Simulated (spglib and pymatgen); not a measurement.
```
In2Pt2O7
1.0
    0.00000     5.00557     5.00557
    5.00557     0.00000     5.00557
    5.00557     5.00557     0.00000
In Pt O
4 4 14
Direct
  0.12500   0.12500   0.12500
  0.62500   0.12500   0.12500
  0.12500   0.12500   0.62500
  0.12500   0.62500   0.12500
  0.62500   0.62500   0.12500
  0.62500   0.12500   0.62500
  0.62500   0.62500   0.62500
  0.12500   0.62500   0.62500
  0.25000   0.25000   0.25000
  0.00000   0.00000   0.00000
  0.71792   0.28208   0.28208
  0.53208   0.96792   0.53208
  0.28208   0.71792   0.71792
  0.96792   0.53208   0.96792
  0.28208   0.71792   0.28208
  0.53208   0.53208   0.96792
  0.71792   0.28208   0.71792
  0.96792   0.96792   0.53208
  0.28208   0.28208   0.71792
  0.96792   0.53208   0.53208
  0.71792   0.71792   0.28208
  0.53208   0.96792   0.96792
```

Give the reciprocal lattice vectors (with 2π) and the volume of the Brillouin zone.

rows in 1/Å:
```
-0.6276   0.6276   0.6276
 0.6276  -0.6276   0.6276
 0.6276   0.6276  -0.6276
```

Zone volume 0.9889 Å⁻³.

Reduce the Γ-centred 6×6×6 Monkhorst–Pack mesh by symmetry and time reversal: how many points are left?

16 of 216.

Coordinates from mp-755116 of the Materials Project (computed, not measured). Analysis: spglib and pymatgen, 0.01 Å.
